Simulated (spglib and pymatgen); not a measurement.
## NaDy(Pd3O4)2 in Pm-3

Space group Pm-3 (No. 200); a = b = c = 5.7547 Å, α = β = γ = 90.00°

| atom | site | symmetry | x | y | z |
|---|---|---|---|---|---|
| Na | 1b | m-3. | 0.5000 | 0.5000 | 0.5000 |
| Dy | 1a | m-3. | 0.0000 | 0.0000 | 0.0000 |
| Pd | 6f | mm2.. | 0.0000 | 0.5000 | 0.2511 |
| O | 8i | .3. | 0.2412 | 0.2412 | 0.2412 |

All Dy atoms are moved by 0.15 Å along [001], the rest is kept.

What space group results, and how do the sites split?

Orthorhombic, point group mm2 (order 4, from 24), Pearson symbol oP16. Geometry alone; nothing is said of energy. Sites in one of the equivalent settings:

Space group Pmm2 (No. 25); a = b = c = 5.755 Å, α = β = γ = 90.00°

| atom | site | symmetry | x | y | z |
|---|---|---|---|---|---|
| Na | 1d | mm2 | 0.5000 | 0.5000 | 0.5000 |
| Dy | 1a | mm2 | 0.0000 | 0.0000 | 0.0261 |
| Pd | 2e | .m. | 0.2511 | 0.0000 | 0.5000 |
| Pd | 2h | m.. | 0.5000 | 0.2511 | 0.0000 |
| Pd | 1b | mm2 | 0.0000 | 0.5000 | 0.2511 |
| Pd | 1b | mm2 | 0.0000 | 0.5000 | 0.7489 |
| O | 4i | 1 | 0.2412 | 0.2412 | 0.2412 |
| O | 4i | 1 | 0.7588 | 0.7588 | 0.7588 |

Structure: Materials Project mp-1210069, relaxed with DFT. Worked out with spglib and pymatgen to 0.01 Å.
